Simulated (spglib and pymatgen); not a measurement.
## CsGd$_{2}$Ag$_{3}$Te$_{5}$ in Cmcm

Space group Cmcm (No. 63); a = 4.5915 Å, b = 16.3488 Å, c = 18.7944 Å, α = β = γ = 90.00°

| atom | site | symmetry | x | y | z |
|---|---|---|---|---|---|
| Cs | 4c | m2m | 0.0000 | 0.5583 | 0.2500 |
| Gd | 8f | m.. | 0.0000 | 0.3082 | 0.0939 |
| Ag | 4c | m2m | 0.0000 | 0.1582 | 0.7500 |
| Ag | 8f | m.. | 0.0000 | 0.0833 | 0.0322 |
| Te | 8f | m.. | 0.0000 | 0.0633 | 0.6185 |
| Te | 8f | m.. | 0.0000 | 0.6759 | 0.0711 |
| Te | 4c | m2m | 0.0000 | 0.2474 | 0.2500 |

Question: Generate every atomic position in the conventional cell.

Answer: 44 atoms, in fractional coordinates:

```
atom       x       y       z
----  ------  ------  ------
Cs    0.0000  0.4417  0.7500
Cs    0.0000  0.5583  0.2500
Cs    0.5000  0.0583  0.2500
Cs    0.5000  0.9417  0.7500
Gd    0.0000  0.3082  0.0939
Gd    0.0000  0.3082  0.4061
Gd    0.0000  0.6918  0.5939
Gd    0.0000  0.6918  0.9061
Gd    0.5000  0.1918  0.5939
Gd    0.5000  0.1918  0.9061
Gd    0.5000  0.8082  0.0939
Gd    0.5000  0.8082  0.4061
Ag    0.0000  0.1582  0.7500
Ag    0.0000  0.8418  0.2500
Ag    0.5000  0.3418  0.2500
Ag    0.5000  0.6582  0.7500
Ag    0.0000  0.0833  0.0322
Ag    0.0000  0.0833  0.4678
Ag    0.0000  0.9167  0.5322
Ag    0.0000  0.9167  0.9678
Ag    0.5000  0.4167  0.5322
Ag    0.5000  0.4167  0.9678
Ag    0.5000  0.5833  0.0322
Ag    0.5000  0.5833  0.4678
Te    0.0000  0.0633  0.6185
Te    0.0000  0.0633  0.8815
Te    0.0000  0.9367  0.1185
Te    0.0000  0.9367  0.3815
Te    0.5000  0.4367  0.1185
Te    0.5000  0.4367  0.3815
Te    0.5000  0.5633  0.6185
Te    0.5000  0.5633  0.8815
Te    0.0000  0.3241  0.5711
Te    0.0000  0.3241  0.9289
Te    0.0000  0.6759  0.0711
Te    0.0000  0.6759  0.4289
Te    0.5000  0.1759  0.0711
Te    0.5000  0.1759  0.4289
Te    0.5000  0.8241  0.5711
Te    0.5000  0.8241  0.9289
Te    0.0000  0.2474  0.2500
Te    0.0000  0.7526  0.7500
Te    0.5000  0.2526  0.7500
Te    0.5000  0.7474  0.2500
```

The structure is the DFT-relaxed one (GGA, GGA+U or r2SCAN) of Materials Project entry mp-1190455. Worked out with spglib and pymatgen to 0.01 Å.
